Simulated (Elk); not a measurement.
Input and output of a self-consistent single point for BAs (R3m, 2 atoms in the cell) (Elk).

Level of theory: PBE, all-electron FP-LAPW, Elk's shipped species files, APW+lo basis with extra local orbitals (Elk).

The change in words: lattice scaled by 0.98; ngridk: 4 4 4 → 6 6 6. Reference geometry:
```xyz
2
Lattice="0.0000 2.3828 2.3828 2.3828 0.0000 2.3828 2.3828 2.3828 0.0000" Properties=species:S:1:pos:R:3 pbc="T T T"
B      0.0289     0.0289     0.0289
As     1.1914     1.1914     1.1914
```

Reference input (self-consistent single point, DFT, PBE, all-electron FP-LAPW, Elk's shipped species files, APW+lo basis with extra local orbitals): xctype = 20; rgkmax = 7.5; swidth = 0.000734986 Ha; ngridk = 4 4 4; gmaxvr = 14 1/bohr; nxlo = 2; lorbcnd = true; lmaxi = 3; maxscl = 100. This run's input differs from it in these lines:

```diff
@@ -31,5 +31,5 @@
 avec
-    0.0000000000    2.3828300000    2.3828300000
-    2.3828300000    0.0000000000    2.3828300000
-    2.3828300000    2.3828300000    0.0000000000
+    0.0000000000    2.3351730000    2.3351730000
+    2.3351730000    0.0000000000    2.3351730000
+    2.3351730000    2.3351730000    0.0000000000
 
@@ -45,3 +45,3 @@
 ngridk
-  4 4 4
+  6 6 6
```

Log, with long lists cut:

```
│ Self-consistent loop started │
│ Loop number : 1 │
 total energy                :     -2287.40598847
│ Loop number : 2 │
 total energy                :     -2287.45437448
RMS change in Kohn-Sham potential (target) :    3.784584453     (  0.1000000000E-05)
Absolute change in total energy (target)   :   0.4838600809E-01 (  0.1000000000E-03)
│ Loop number : 3 │
 total energy                :     -2287.09552938
RMS change in Kohn-Sham potential (target) :    3.397475484     (  0.1000000000E-05)
Absolute change in total energy (target)   :   0.3467486025     (  0.1000000000E-03)
│ Loop number : 4 │
   [... lines left out ...]
Absolute change in total energy (target)   :   0.4801202572E-03 (  0.1000000000E-03)
│ Loop number : 13 │
 total energy                :     -2286.03726387
RMS change in Kohn-Sham potential (target) :   0.2087071784E-05 (  0.1000000000E-05)
Absolute change in total energy (target)   :   0.1140982940E-03 (  0.1000000000E-03)
│ Loop number : 14 │
 total energy                :     -2286.03726374
RMS change in Kohn-Sham potential (target) :   0.4036527430E-06 (  0.1000000000E-05)
Absolute change in total energy (target)   :   0.2865498527E-04 (  0.1000000000E-03)
Convergence targets achieved

│ Loop number : 15 │

Energies :
 Fermi                       :     0.352467419151
 total energy                :     -2286.03726140

Density of states at Fermi energy :   0.1362236363E-06
 (states/Hartree/unit cell)

Estimated indirect band gap :   0.3693072433E-01
 from k-point      1 to k-point     12
Estimated direct band gap   :   0.1095959050
 at k-point      1

Charges :
 core                        :    20.00000000
 valence                     :    18.00000000
 interstitial                :    3.627955132
 muffin-tins (core leakage)
  species :    1 (B)
   atom    1                 :    3.510071102     (  0.3198510241E-03)
  species :    2 (As)
   atom    1                 :    30.86197377     (  0.8894916453E-03)
 total in muffin-tins        :    34.37204487
 total calculated charge     :    37.99038342
 total charge                :    38.00000000
 error                       :   0.9616576757E-02

│ Self-consistent loop stopped │
```

The run converged in 15 iterations. The count includes the last loop, which Elk runs after its targets are met. Against the reference run the gap on the mesh goes from 1.117 to 1.005 eV.

The starting cell has typed, rounded lattice constants, without a prior relaxation at this level. Its lattice was rescaled by up to half a per cent. One atom was moved a little off its site on purpose. For this run, on top of that: lattice scaled by 0.98. Values depend on the basis (sphere radii, cutoffs, local orbitals), which need not be converged. Another mesh or the band path of this cell gives a smaller gap, so this value is not converged in the mesh.
